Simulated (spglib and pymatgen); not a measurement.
**Ho4InIr structure problem**

A powder of Ho4InIr is cubic.

Simulated powder pattern, Fe Kα, λ = 1.93735 Å (kinematic, ideal powder, no thermal factors, no anomalous dispersion; the 18 strongest lines at most, above 1 %, up to 2θ = 90°):

```
2θ (°)  I/Imax (%)
------  ----------
14.23           12
27.44          3.7
28.69          6.1
36.33           16
41.02           42
43.63          100
47.73           42
50.06          9.1
55.93          3.5
59.40          3.3
61.42          6.5
62.09          3.9
66.64           13
71.66          5.6
72.28          3.1
74.72           39
76.54           15
81.32          3.8
```

### Question
Assign Miller indices and find the cell.

### Answer
With 1/d² = (h² + k² + l²)/a², the values of sin²θ stand in the ratios 3 : 11 : 12 : 19 : 24 : 27 : 32 : 35 : 43 : 48 : 51 : 52 : 59 : 67 : 68 : 72 : 75 : 83. Centring F, a = b = c = 13.545 Å, α = β = γ = 90.00°. Lines: 14.23° (111), 27.44° (311), 28.69° (222), 36.33° (331), 41.02° (422), 43.63° (511)+(333), 47.73° (440), 50.06° (531), 55.93° (533), 59.40° (444), 61.42° (551)+(711), 62.09° (640), 66.64° (731)+(553), 71.66° (733), 72.28° (644)+(820), 74.72° (660)+(822), 76.54° (555)+(751), 81.32° (911)+(753). The structure behind the pattern has space group F-43m (No. 216); the lines alone need not fix it.

The structure is the DFT-relaxed one (GGA, GGA+U or r2SCAN) of Materials Project entry mp-567479. (spglib and pymatgen; tolerance 0.01 Å.)
